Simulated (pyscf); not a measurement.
O=Re(=O)(=O)–Cl (SMILES [O]=[Re](=[O])(=[O])[Cl]), singlet

Gas-phase minimum from PySCF at ωB97X-D3(BJ)/def2-SVP, one conformer. 

```
Re
O 1 1.6853
O 1 1.6853 2 109.11
O 1 1.6853 2 109.12 3 -119.13
Cl 1 2.2457 2 109.80 3 120.44
```

Properties at ωB97X-D3(BJ)/def2-SVP:

```yaml
harmonic_wavenumbers_unscaled: 191, 191, 302, 358, 358, 447, 1053, 1053, 1100 cm⁻¹
zero_point_energy: 7.2 kcal/mol
rotational_symmetry_number: 3
Entropy of this conformer at 298 K and 1 atm, rigid rotor and harmonic oscillator, modes under 100 cm⁻¹ raised to 100: 321.8 J/(mol K)
dipole_moment: 1.44 D
```

Single-point totals, which compare only within one level:

```csv
level,total energy (hartree)
ωB97X-D3(BJ)/def2-TZVP,-764.47790
PBE/def2-TZVP,-764.11130
r²SCAN/def2-TZVP,-764.37000
B3LYP-D3(BJ)/def2-TZVP,-764.48339
PBE0-D3(BJ)/def2-TZVP,-764.03772
M06-2X/def2-TZVP,-764.17585
ωB97M-D3(BJ)/def2-TZVP,-764.47034
```

Elements past Kr carry the def2 core potentials, without spin-orbit coupling.
